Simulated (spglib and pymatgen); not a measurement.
```
CELL_PARAMETERS angstrom
      0.00000     4.17347     4.17347
      4.17347     0.00000     4.17347
      4.17347     4.17347     0.00000
ATOMIC_POSITIONS crystal
  Cr 0.12500 0.12500 0.12500
  Cr 0.62500 0.12500 0.12500
  Cr 0.12500 0.12500 0.62500
  Cr 0.12500 0.62500 0.12500
  Co 0.50000 0.50000 0.50000
  Co 0.75000 0.75000 0.75000
  O  0.88634 0.34098 0.88634
  O  0.36366 0.36366 0.36366
  O  0.34098 0.88634 0.88634
  O  0.36366 0.36366 0.90902
  O  0.88634 0.88634 0.34098
  O  0.90902 0.36366 0.36366
  O  0.88634 0.88634 0.88634
  O  0.36366 0.90902 0.36366
```

**Question.** Compute the reciprocal basis b1, b2, b3 (a_i·b_j = 2π δ_ij).

**Answer.** rows in 1/Å:
```
-0.7528   0.7528   0.7528
 0.7528  -0.7528   0.7528
 0.7528   0.7528  -0.7528
```

Zone volume 1.706 Å⁻³.

**Question.** How many irreducible k-points remain of a Γ-centred 5×5×5 mesh, with time reversal?

**Answer.** 10 of 125.

**Question.** Give a standard band path and its points in this reciprocal basis.

**Answer.** One answer among several that fit: the path of Hinuma et al. (seekpath, lattice type cF2): Γ–X, X–U, K–Γ, Γ–L, L–W, W–X.

```csv
point,k1,k2,k3
Γ,0.0000,0.0000,0.0000
X,0.5000,0.0000,0.5000
U,0.6250,0.2500,0.6250
K,0.3750,0.3750,0.7500
L,0.5000,0.5000,0.5000
W,0.5000,0.2500,0.7500
```

Coordinates from mp-20758 of the Materials Project (computed, not measured). By spglib and pymatgen, symprec 0.01 Å.
